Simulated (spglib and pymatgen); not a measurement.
The cell below is in an arbitrary setting: basis, origin, orientation and order of atoms are not standard.

```xyz
20
Lattice="0.3142 -5.1653 -2.0564 6.0142 2.0997 -4.3552 3.6825 -6.5470 1.9289" Properties=species:S:1:pos:R:3 pbc="T T T"
Bi     7.7792    -3.9693    -2.6475
Bi     2.8986    -1.2147    -1.2230
Bi     5.8789    -0.6716    -3.6819
Bi     4.6808    -4.4640    -0.3285
Cr     6.3871    -6.7993    -2.5162
Cr     1.5388    -4.5756    -1.3030
Cr     3.3800    -7.8491    -0.3386
Cr     4.5459    -3.5258    -3.4806
O      5.1840    -7.5654    -1.1287
O      3.9041     0.4769    -3.0185
O      2.7566    -4.0515    -2.7868
O      0.3855    -0.7514    -0.4706
O      4.8735    -2.3632    -1.8864
O      7.5902    -6.0332    -3.9036
O      3.8937    -9.7451     0.0380
O      2.8664    -5.9531    -0.7152
O      7.4122    -8.5168    -2.5099
O      6.3352    -3.0002    -4.1744
O      2.3778    -3.2345    -0.0792
O      5.3620    -5.0818    -2.5224
```

**Question.** Reduce this cell to its standard setting and name the space group.

**Answer.** Orthorhombic, point group mmm, Pearson symbol oP20; the primitive cell holds 20 atoms. Sites, in one of the equivalent choices of origin:

Space group Pnma (No. 62); a = 5.5685 Å, b = 7.7166 Å, c = 5.3978 Å, α = β = γ = 90.00°

| atom | site | symmetry | x | y | z |
|---|---|---|---|---|---|
| Cr | 4a | -1 | 0.0000 | 0.0000 | 0.0000 |
| Bi | 4c | .m. | 0.0514 | 0.7500 | 0.4912 |
| O | 4c | .m. | 0.0234 | 0.2500 | 0.0870 |
| O | 8d | 1 | 0.2039 | 0.0425 | 0.7008 |

Coordinates from mp-559851 of the Materials Project (computed, not measured). (spglib and pymatgen; tolerance 0.01 Å.)
